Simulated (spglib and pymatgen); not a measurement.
**K₂LiBiCl₆ structure problem**

```
CELL_PARAMETERS angstrom
      0.00000     5.27490     5.27490
      5.27490     0.00000     5.27490
      5.27490     5.27490     0.00000
ATOMIC_POSITIONS crystal
  K  0.75000 0.75000 0.75000
  K  0.25000 0.25000 0.25000
  Li 0.50000 0.50000 0.50000
  Bi 0.00000 0.00000 0.00000
  Cl 0.74348 0.25652 0.25652
  Cl 0.25652 0.74348 0.74348
  Cl 0.25652 0.74348 0.25652
  Cl 0.74348 0.25652 0.74348
  Cl 0.25652 0.25652 0.74348
  Cl 0.74348 0.74348 0.25652
```

Question: Give the reciprocal lattice vectors (with 2π) and the volume of the Brillouin zone.

Answer: rows in 1/Å:
```
-0.5956   0.5956   0.5956
 0.5956  -0.5956   0.5956
 0.5956   0.5956  -0.5956
```

Zone volume 0.8450 Å⁻³.

Question: How many irreducible k-points remain of a Γ-centred 7×7×7 mesh, with time reversal?

Answer: 20 of 343.

Structure: Materials Project mp-1110869, relaxed with DFT. By spglib and pymatgen, symprec 0.01 Å.
